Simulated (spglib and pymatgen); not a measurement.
An unreduced description of a crystal follows.

```cif
data_Ba4Cd2Ge4O14
_chemical_formula_sum 'Ba4 Cd2 Ge4 O14'
_space_group_name_H-M_alt 'P 1'
_space_group_IT_number 1
_cell_length_a 13.48889
_cell_length_b 12.29047
_cell_length_c 8.69067
_cell_angle_alpha 135.000
_cell_angle_beta 130.112
_cell_angle_gamma 24.335
loop_
_space_group_symop_operation_xyz
  'x, y, z'
loop_
_atom_site_label
_atom_site_type_symbol
_atom_site_fract_x
_atom_site_fract_y
_atom_site_fract_z
_atom_site_occupancy
Ba1 Ba 0.22820 0.00210 0.94731 1
Ba2 Ba 0.24234 0.48796 0.27753 1
Ba3 Ba 0.24234 0.15774 0.61709 1
Ba4 Ba 0.22820 0.67188 0.94731 1
Cd1 Cd 0.73527 0.32992 0.44731 1
Cd2 Cd 0.73527 0.82992 0.44731 1
Ge1 Ge 0.78794 0.91447 0.94731 1
Ge2 Ge 0.78794 0.64003 0.94731 1
Ge3 Ge 0.68260 0.24537 0.67287 1
Ge4 Ge 0.68260 0.51981 0.22175 1
O1 O 0.94442 0.31765 0.72109 1
O2 O 0.47719 0.22774 0.94731 1
O3 O 0.94442 0.69767 0.72109 1
O4 O 0.52612 0.84219 0.32733 1
O5 O 0.99335 0.21158 0.22679 1
O6 O 0.52612 0.61597 0.32733 1
O7 O 0.94442 0.92389 0.17353 1
O8 O 0.47719 0.94826 0.94731 1
O9 O 0.52612 0.46217 0.56729 1
O10 O 0.99335 0.93210 0.66783 1
O11 O 0.94442 0.54387 0.17353 1
O12 O 0.90014 0.66505 0.94731 1
O13 O 0.57040 0.49479 0.94731 1
O14 O 0.52612 0.23595 0.56729 1
```

**Question.** What is the symmetry of this crystal? Give space group, standard cell and sites.

**Answer.** Tetragonal, point group -42m, Pearson symbol tP24; the primitive cell holds 24 atoms. Sites, in one of the equivalent choices of origin:

Space group P-42₁m (No. 113); a = 8.6907 Å, b = 8.6907 Å, c = 5.5583 Å, α = 90.00°, β = 90.00°, γ = 90.00°

| atom | site | symmetry | x | y | z |
|---|---|---|---|---|---|
| Ba | 4e | ..m | 0.1651 | 0.3349 | 0.5071 |
| Cd | 2a | -4.. | 0.0000 | 0.0000 | 0.0000 |
| Ge | 4e | ..m | 0.1372 | 0.6372 | 0.0527 |
| O | 2c | 2.mm | 0.0000 | 0.5000 | 0.1649 |
| O | 4e | ..m | 0.3603 | 0.1397 | 0.2581 |
| O | 8f | 1 | 0.1969 | 0.0769 | 0.7909 |

Structure: Materials Project mp-1214739, relaxed with DFT. Worked out with spglib and pymatgen to 0.01 Å.
